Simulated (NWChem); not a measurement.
Molecule: C₂H₄AlCl; SMILES [AlH]([Cl])[CH]=C

```xyz
8

Al    -0.9596     0.0717     0.0000
H     -2.4854     0.4791     0.0000
Cl     0.4671     1.6319     0.0000
C     -0.2676    -1.7365     0.0000
C      1.0519    -1.9894     0.0000
H     -0.9412    -2.6056     0.0000
H      1.4580    -3.0093     0.0000
H      1.7954    -1.1827     0.0000
```
Atoms are numbered in this order, from 1.

All runs: NWChem. Geometry: optimised at PBE0/def2-SVP. Total energies compare along this basis series because the functional is fixed.

```csv
level,basis functions,energy (Ha),highest occupied level (eV),orbital gap (eV),dipole (D)
TPSS/def2-SVP,84,-781.0696,-7.08,4.80,1.77
TPSS/def2-SVPD,123,-781.0820,-7.20,4.77,1.94
TPSS/def2-TZVP,160,-781.3974,-7.15,4.78,1.81
TPSS/def2-TZVPP,202,-781.3987,-7.15,4.78,1.80
```
